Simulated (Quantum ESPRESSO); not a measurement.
**Worked example: self-consistent single point of KCl (Fm-3m, 2 atoms in the cell) in Quantum ESPRESSO**

Level of theory: PBE, SSSP 1.1.2 efficiency (PBE) pseudopotentials (plane waves; Quantum ESPRESSO).

The input file:

```fortran
&CONTROL
    calculation = 'scf'
    outdir = './tmp'
    pseudo_dir = './'
    tprnfor = .true.
    tstress = .true.
/
&SYSTEM
    ibrav = 0
    nat = 2
    ntyp = 2
    ecutwfc = 50
    ecutrho = 400
    occupations = 'smearing'
    smearing = 'fd'
    degauss = 0.00147
/
&ELECTRONS
    conv_thr = 1.0d-9
    mixing_beta = 0.5
/
ATOMIC_SPECIES
K     39.0983  K.pbe-spn-kjpaw_psl.1.0.0.UPF
Cl    35.4500  cl_pbe_v1.4.uspp.F.UPF
CELL_PARAMETERS {angstrom}
   0.00000000     3.13556500     3.13556500
   3.13556500     0.00000000     3.13556500
   3.13556500     3.13556500     0.00000000
ATOMIC_POSITIONS {alat}
K     0.00000000    0.00000000    0.00000000
Cl    0.70710678    0.70710678    0.70710678
K_POINTS {automatic}
3 3 3  0 0 0
```

Log, with long lists cut:

```
     file K.pbe-spn-kjpaw_psl.1.0.0.UPF: wavefunction(s)  3S renormalized
     Message from routine setup:
     using ibrav=0 with symmetry is DISCOURAGED, use correct ibrav instead
     G-vector sticks info
     --------------------
     sticks:   dense  smooth     PW     G-vecs:    dense   smooth      PW
     Sum        1945     955    283                56233    19795    3071

     bravais-lattice index     =            0
     lattice parameter (alat)  =       8.3797  a.u.
     unit-cell volume          =     416.0773 (a.u.)^3
     number of atoms/cell      =            2
     number of atomic types    =            2
     number of electrons       =        16.00
     number of Kohn-Sham states=           12
     kinetic-energy cutoff     =      50.0000  Ry
     charge density cutoff     =     400.0000  Ry
     scf convergence threshold =      1.0E-09
     mixing beta               =       0.5000
     number of iterations used =            8  plain     mixing
     Exchange-correlation=  SLA  PW   PBX  PBC
                           (   1   4   3   4   0   0   0)

     crystal axes: (cart. coord. in units of alat)
               a(1) = (   0.000000   0.707107   0.707107 )
               a(2) = (   0.707107   0.000000   0.707107 )
               a(3) = (   0.707107   0.707107   0.000000 )

     reciprocal axes: (cart. coord. in units 2 pi/alat)
               b(1) = ( -0.707107  0.707107  0.707107 )
               b(2) = (  0.707107 -0.707107  0.707107 )
               b(3) = (  0.707107  0.707107 -0.707107 )

     ./K.pbe-spn-kjpaw_psl.1.0.0.UPF
     Pseudo is Projector augmented-wave + core cor, Zval =  9.0
     Shape of augmentation charge: PSQ
     Using radial grid of 1165 points,  6 beta functions with:
     Q(r) pseudized with 0 coefficients

     ./cl_pbe_v1.4.uspp.F.UPF
     Pseudo is Ultrasoft + core correction, Zval =  7.0
     Using radial grid of  909 points,  6 beta functions with:
     Q(r) pseudized with  8 coefficients,  rinner =    1.300   1.300   1.300
                                                       1.300   1.300

     atomic species   valence    mass     pseudopotential
     K                 9.00    39.09830     K ( 1.00)
     Cl                7.00    35.45000     Cl( 1.00)

     48 Sym. Ops., with inversion, found

   Cartesian axes

     site n.     atom                  positions (alat units)
         1        K      tau(   1) = (   0.0000000   0.0000000   0.0000000  )
         2        Cl     tau(   2) = (   0.7071068   0.7071068   0.7071068  )

     number of k points=     4  Fermi-Dirac smearing, width (Ry)=  0.0015
                       cart. coord. in units 2pi/alat
        k(    1) = (   0.0000000   0.0000000   0.0000000), wk =   0.0740741
        k(    2) = (   0.2357023   0.2357023  -0.2357023), wk =   0.5925926
        k(    3) = (   0.4714045   0.0000000   0.0000000), wk =   0.4444444
        k(    4) = (  -0.0000000  -0.4714045   0.4714045), wk =   0.8888889

     Dense  grid:    56233 G-vectors     FFT dimensions: (  54,  54,  54)

     Smooth grid:    19795 G-vectors     FFT dimensions: (  40,  40,  40)

     Initial potential from superposition of free atoms

     starting charge      15.9812, renormalised to      16.0000

     negative rho (up, down):  1.503E-02 0.000E+00

     Self-consistent Calculation

     iteration #  1     ecut=    50.00 Ry     beta= 0.50
     Davidson diagonalization with overlap
     ethr =  1.00E-02,  avg # of iterations =  7.5

     Threshold (ethr) on eigenvalues was too large:
     Diagonalizing with lowered threshold

     Davidson diagonalization with overlap
     ethr =  4.65E-04,  avg # of iterations =  2.0

     negative rho (up, down):  1.535E-02 0.000E+00

     total energy              =    -146.57323541 Ry
     estimated scf accuracy    <       0.07208428 Ry

     iteration #  2     ecut=    50.00 Ry     beta= 0.50
     Davidson diagonalization with overlap
     ethr =  4.51E-04,  avg # of iterations =  3.8

     negative rho (up, down):  1.493E-02 0.000E+00

     total energy              =    -146.58990309 Ry
     estimated scf accuracy    <       0.00373129 Ry

     iteration #  3     ecut=    50.00 Ry     beta= 0.50
     Davidson diagonalization with overlap
     ethr =  2.33E-05,  avg # of iterations =  7.5

     negative rho (up, down):  1.452E-02 0.000E+00

     total energy              =    -146.59065545 Ry
     estimated scf accuracy    <       0.00087861 Ry

   [... 4 blocks of this kind left out ...]

     iteration #  8     ecut=    50.00 Ry     beta= 0.50
     Davidson diagonalization with overlap
     ethr =  3.01E-10,  avg # of iterations =  2.0

     negative rho (up, down):  1.457E-02 0.000E+00

     total energy              =    -146.59076782 Ry
     estimated scf accuracy    <          1.4E-09 Ry

     iteration #  9     ecut=    50.00 Ry     beta= 0.50
     Davidson diagonalization with overlap
     ethr =  8.72E-12,  avg # of iterations =  3.5

     negative rho (up, down):  1.457E-02 0.000E+00

     End of self-consistent calculation

          k = 0.0000 0.0000 0.0000 (  2445 PWs)   bands (ev):

   -26.1922 -11.1481  -9.6537  -9.6537  -9.6537   0.9808   0.9808   0.9808
     6.2044   9.3500   9.3500   9.3500

          k = 0.2357 0.2357-0.2357 (  2473 PWs)   bands (ev):

   -26.1838 -11.2955  -9.6610  -9.6610  -9.4645   0.1366   0.7262   0.7262
     8.0707   9.2673  10.6309  10.6310

   [... 2 blocks of this kind left out ...]

     the Fermi energy is     2.2883 ev

!    total energy              =    -146.59076782 Ry
     estimated scf accuracy    <          2.9E-10 Ry
     smearing contrib. (-TS)   =       0.00000000 Ry
     internal energy E=F+TS    =    -146.59076782 Ry

     The total energy is F=E-TS. E is the sum of the following terms:
     one-electron contribution =     -28.27320405 Ry
     hartree contribution      =      19.78917533 Ry
     xc contribution           =     -20.80637358 Ry
     ewald contribution        =     -61.88134772 Ry
     one-center paw contrib.   =     -55.41901781 Ry

     convergence has been achieved in   9 iterations

     negative rho (up, down):  1.457E-02 0.000E+00

     Forces acting on atoms (cartesian axes, Ry/au):

     atom    1 type  1   force =     0.00000000   -0.00000000   -0.00000000
     atom    2 type  2   force =    -0.00000000    0.00000000    0.00000000

     Total force =     0.000000     Total SCF correction =     0.000000

     negative rho (up, down):  1.457E-02 0.000E+00
          total   stress  (Ry/bohr**3)                   (kbar)     P=        8.77
   0.00005963  -0.00000000   0.00000000            8.77       -0.00        0.00
  -0.00000000   0.00005963  -0.00000000           -0.00        8.77       -0.00
  -0.00000000  -0.00000000   0.00005963           -0.00       -0.00        8.77

   JOB DONE.
```

The run converged in 9 iterations.

The starting cell has typed, rounded lattice constants, without a prior relaxation at this level. Its lattice was rescaled by up to half a per cent.
